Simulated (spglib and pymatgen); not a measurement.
```cif
data_Ge4Nd4Zn4
_chemical_formula_sum 'Nd4 Zn4 Ge4'
_space_group_name_H-M_alt 'P63/mmc'
_space_group_IT_number 194
_space_group_name_Hall '-P 6c 2c'
_cell_length_a 4.25776
_cell_length_b 4.25776
_cell_length_c 16.61769
_cell_angle_alpha 90.000
_cell_angle_beta 90.000
_cell_angle_gamma 120.000
loop_
_atom_site_label
_atom_site_type_symbol
_atom_site_symmetry_multiplicity
_atom_site_Wyckoff_symbol
_atom_site_fract_x
_atom_site_fract_y
_atom_site_fract_z
_atom_site_occupancy
Nd1 Nd 2 b 0.00000 0.00000 0.25000 1
Nd2 Nd 2 a 0.00000 0.00000 0.00000 1
Zn1 Zn 4 f 0.33333 0.66667 0.14193 1
Ge1 Ge 4 f 0.66667 0.33333 0.11663 1
```

Problem. Which lines does a powder of this crystal give with Mo Kα radiation (λ = 0.71073 Å)?

Solution. Simulated powder pattern, Mo Kα, λ = 0.71073 Å (kinematic, ideal powder, no thermal factors, no anomalous dispersion; the 30 strongest lines at most, above 1 %, up to 2θ = 45°):

| 2θ (°) | d (Å) | I/Imax (%) | hkl |
|---|---|---|---|
| 11.06 | 3.687 | 11 | (1 0 -1 0) |
| 13.30 | 3.069 | 1.8 | (1 0 -1 3) |
| 14.81 | 2.758 | 100 | (1 0 -1 4) |
| 16.55 | 2.469 | 1.2 | (1 0 -1 5) |
| 19.22 | 2.129 | 47 | (1 1 -2 0) |
| 19.70 | 2.077 | 12 | (0008) |
| 20.51 | 1.996 | 3.0 | (1 0 -1 7) |
| 22.23 | 1.844 | 1.8 | (2 0 -2 0) |
| 22.65 | 1.810 | 5.2 | (1 0 -1 8) |
| 24.35 | 1.685 | 26 | (2 0 -2 4) |
| 27.66 | 1.487 | 26 | (1 1 -2 8) |
| 29.45 | 1.398 | 2.4 | (1 0 -1 11) |
| 29.55 | 1.394 | 1.6 | (2 1 -3 0) |
| 29.87 | 1.379 | 2.3 | (2 0 -2 8) |
| 31.20 | 1.321 | 24 | (2 1 -3 4) |
| 31.82 | 1.296 | 8.5 | (1 0 -1 12) |
| 33.61 | 1.229 | 8.6 | (3 0 -3 0) |
| 34.40 | 1.202 | 1.2 | (2 1 -3 7) |
| 35.41 | 1.169 | 1.3 | (2 0 -2 11) |
| 35.76 | 1.157 | 2.7 | (2 1 -3 8) |
| 37.44 | 1.107 | 5.0 | (2 0 -2 12) |
| 39.01 | 1.064 | 5.2 | (2 2 -4 0) |
| 39.14 | 1.061 | 1.4 | (1 0 -1 15) |
| 39.26 | 1.058 | 8.2 | (3 0 -3 8) |
| 40.60 | 1.024 | 1.5 | (2 1 -3 11) |
| 41.64 | 1.000 | 1.6 | (1 0 -1 16) |
| 41.94 | 0.993 | 8.8 | (3 1 -4 4) |
| 42.42 | 0.982 | 6.5 | (2 1 -3 12) |
| 44.07 | 0.947 | 5.4 | (2 2 -4 8) |
| 44.75 | 0.933 | 2.7 | (1 1 -2 16) |

The structure is the DFT-relaxed one (GGA, GGA+U or r2SCAN) of Materials Project entry mp-1209836. (spglib and pymatgen; tolerance 0.01 Å.)
